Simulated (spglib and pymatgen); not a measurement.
**HoSb: one structure**

Consider the following.

```
CELL_PARAMETERS angstrom
      0.00000     3.08088     3.08088
      3.08088     0.00000     3.08088
      3.08088     3.08088     0.00000
ATOMIC_POSITIONS crystal
  Ho 0.00000 0.00000 0.00000
  Sb 0.50000 0.50000 0.50000
```

Determine the space group and list the independent atoms.

Cubic, point group m-3m, Pearson symbol cF8, rock salt structure; the primitive cell holds 2 atoms. Sites, in one of the equivalent choices of origin:

Space group Fm-3m (No. 225); a = b = c = 6.1618 Å, α = β = γ = 90.00°

```tsv
atom	site	symmetry	x	y	z
Ho	4a	m-3m	0.0000	0.0000	0.0000
Sb	4b	m-3m	0.5000	0.5000	0.5000
```

Coordinates from mp-2050 of the Materials Project (computed, not measured). (spglib and pymatgen; tolerance 0.01 Å.)
